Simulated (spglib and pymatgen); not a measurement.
Simulated powder pattern, Cu Kα, λ = 1.54184 Å (kinematic, ideal powder, no thermal factors, no anomalous dispersion; the 14 strongest lines at most, above 1 %, up to 2θ = 90°):

```json
[
 {"2θ (°)": "26.57", "I/Imax (%)": "13"},
 {"2θ (°)": "31.28", "I/Imax (%)": "19"},
 {"2θ (°)": "35.32", "I/Imax (%)": "15"},
 {"2θ (°)": "35.99", "I/Imax (%)": "21"},
 {"2θ (°)": "36.21", "I/Imax (%)": "16"},
 {"2θ (°)": "38.98", "I/Imax (%)": "21"},
 {"2θ (°)": "39.60", "I/Imax (%)": "100"},
 {"2θ (°)": "47.45", "I/Imax (%)": "40"},
 {"2θ (°)": "48.15", "I/Imax (%)": "34"},
 {"2θ (°)": "48.50", "I/Imax (%)": "21"},
 {"2θ (°)": "52.14", "I/Imax (%)": "14"},
 {"2θ (°)": "56.93", "I/Imax (%)": "11"},
 {"2θ (°)": "62.07", "I/Imax (%)": "9.4"},
 {"2θ (°)": "85.29", "I/Imax (%)": "10"}
]
```

To which candidate does the pattern belong?
A) Eu3(SiNi3)2, Im-3m (No. 229), a = b = c = 8.8903 Å, α = β = γ = 90.00°
B) La2InSi2, Pbam (No. 55), a = 7.7172 Å, b = 14.9365 Å, c = 4.4388 Å, α = β = γ = 90.00°
C) LaSi4Ni9, I4/mcm (No. 140), a = b = 7.8456 Å, c = 11.4366 Å, α = β = γ = 90.00°
D) Lu2Si5Ni3, Ibam (No. 72), a = 9.6404 Å, b = 10.9272 Å, c = 5.5784 Å, α = β = γ = 90.00°

C, LaSi4Ni9, I4/mcm (No. 140), a = b = 7.8456 Å, c = 11.4366 Å, α = β = γ = 90.00°

Other candidates: La2InSi2, DFT-relaxed, Materials Project mp-1105259; Lu2Si5Ni3, DFT-relaxed, Materials Project mp-1105977; Eu3(SiNi3)2, DFT-relaxed, Materials Project mp-1191000.

The structure is the DFT-relaxed one (GGA, GGA+U or r2SCAN) of Materials Project entry mp-11726. Worked out with spglib and pymatgen to 0.01 Å.
